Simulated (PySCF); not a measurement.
Gas-phase reaction: TaCl5 + NH3 ⇌ TaCl4NH2 + HCl

Energies from PySCF, thermal terms from the rigid-rotor harmonic-oscillator model, ideal gas at 1 bar. † marks an energy on the PBE0/def2-TZVP geometry and frequencies. MP2 and CCSD(T) freeze the core. All species are closed-shell singlets. Ta: scalar-relativistic def2 core potential, no spin-orbit coupling. TaCl4NH2: computed as isolated molecules; such fragments, hydroxides, amides, oligomers or adducts are transient or little studied in the gas. MP2 isn't extrapolated to the basis-set limit. CCSD(T) isn't extrapolated to the basis-set limit.

ωB97X-V/def2-TZVP† gives ΔH°(298 K) = 9 kJ.

### Question
What do MP2/def2-SVP†, CCSD(T)/def2-SVP†, MP2/def2-TZVPP† give?

### Answer
MP2/def2-SVP†: 7 kJ; CCSD(T)/def2-SVP†: 2 kJ; MP2/def2-TZVPP†: 16 kJ. For scale, ΔH°(298 K) is 9 kJ at this level, 11 kJ at ωB97M-V/def2-TZVP†, and runs from 2 to 22 kJ over the 16 levels computed.
